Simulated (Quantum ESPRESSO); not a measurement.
```xyz
12
Lattice="5.3472 0.0000 0.0000 -2.6736 4.6308 0.0000 0.0000 0.0000 9.2311" Properties=species:S:1:pos:R:3 pbc="T T T"
K      0.0000     0.0000     4.6156
As     2.6736     1.5436     7.3129
As     0.0000     3.0872     1.9182
As     0.0000     3.0872     7.3129
As     2.6736     1.5436     1.9182
Br     0.0000     0.0000     0.0000
O      2.6736     0.0000     2.9159
O      2.6736     0.0000     6.3152
O      1.3368     2.3154     2.9159
O      1.3368     2.3154     6.3152
O     -1.3368     2.3154     2.9159
O     -1.3368     2.3154     6.3152
```
The cell comes from the Materials Project (a computed structure). It is KAs4BrO6 in P6/mmm; whether this form has been observed was not checked. Stability against distortions was not tested. Forces on the atoms reach 0.23 eV/Å at this level.

A lattice sum over point charges, one formal value an element (K +1, As +3, Br -1, O -2), with no Sternheimer factor, costs far less than a self-consistent run. Taken along the main axis of each site's self-consistent tensor, it gives:

```
site                   V along that axis, point charges (a.u.)
---------------------  ---------------------------------------
K (atom 1)                                               0.052
As (atoms 2, 3, 4, 5)                                   -0.013
Br (atom 6)                                             -0.056
```

Q: How do the values of the PAW reconstruction of the field gradient on a scalar-relativistic PBE ground state (a modified build of Quantum ESPRESSO, JTH datasets) compare?

A: 
```
site  Vzz, PAW (a.u.)  PAW over point charges
----  ---------------  ----------------------
K               0.100                     1.9
As             -2.131                     170
Br             -0.028                     0.5
```
  Cores are frozen. Against all-electron runs on small test molecules, this scheme's |Vzz| missed by +10 % on K, −8 % on As, −5 % on Br, −2 to +6 % on O.
